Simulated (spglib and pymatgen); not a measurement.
Film: YPt2, Fd-3m, origin choice 1 (No. 227), a = b = c = 7.6508 Å, α = β = γ = 90.00°.

Substrate: GaN, P6₃mc (No. 186), a = b = 3.1889 Å, c = 5.1924 Å, α = β = 90.00°, γ = 120.00°; face (100).

### Question
Find a small coincidence cell for low-index faces of YPt2 on GaN (100), and its misfit.

### Answer
One answer among several that fit: lattice matching after Zur and McGill, cells up to 250 Å², about 3 % in length and 1 % in angle, strain as put on the film; geometry alone, chemistry at the interface ignored.

```
film face  film meshes  substrate meshes  area (Å²)  side 1 (Å)  side 2 (Å)  angle (°)  strain 1 (%)  strain 2 (%)
---------  -----------  ----------------  ---------  ----------  ----------  ---------  ------------  ------------
(001)             none                 –          –           –           –          –             –             –
(110)                6                15      248.4        9.57       25.96       90.0          +2.1          -2.0
(111)                8                12      198.7       10.86       19.03       74.0          +0.4          -2.4
(211)             none                 –          –           –           –          –             –             –
```

GaN: The structure is the DFT-relaxed one (GGA, GGA+U or r2SCAN) of Materials Project entry mp-804.

Structure: Materials Project mp-2674, relaxed with DFT. By spglib and pymatgen, symprec 0.01 Å.
